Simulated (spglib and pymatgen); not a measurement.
```cif
data_Ba4Na4O24W4Y4
_chemical_formula_sum 'Na4 Ba4 Y4 W4 O24'
_space_group_name_H-M_alt 'F-43m'
_space_group_IT_number 216
_space_group_name_Hall 'F -4 2 3'
_cell_length_a 8.41357
_cell_length_b 8.41357
_cell_length_c 8.41357
_cell_angle_alpha 90.000
_cell_angle_beta 90.000
_cell_angle_gamma 90.000
loop_
_atom_site_label
_atom_site_type_symbol
_atom_site_symmetry_multiplicity
_atom_site_Wyckoff_symbol
_atom_site_fract_x
_atom_site_fract_y
_atom_site_fract_z
_atom_site_occupancy
Na1 Na 4 c 0.25000 0.25000 0.25000 1
Ba1 Ba 4 d 0.75000 0.75000 0.75000 1
Y1 Y 4 b 0.50000 0.50000 0.50000 1
W1 W 4 a 0.00000 0.00000 0.00000 1
O1 O 24 f 0.00000 0.00000 0.23245 1
```

Q: Treat the ions as point charges Ba +2, Na +1, Y +3, W +6, O -2: what are the Madelung potentials and the lattice sum per formula unit?

A: Ewald energy -396.00 eV per BaNaYWO6 (-38208 kJ/mol). Potentials: Na (4c) -11.91 V, Ba (4d) -17.89 V, Y (4b) -32.82 V, W (4a) -59.76 V, O (24f) 23.94 V (zero of potential: the cell average). This is the point-charge term alone, without repulsion, polarisation or covalency.

Structure: Materials Project mp-1516963, relaxed with DFT. By spglib and pymatgen, symprec 0.01 Å.
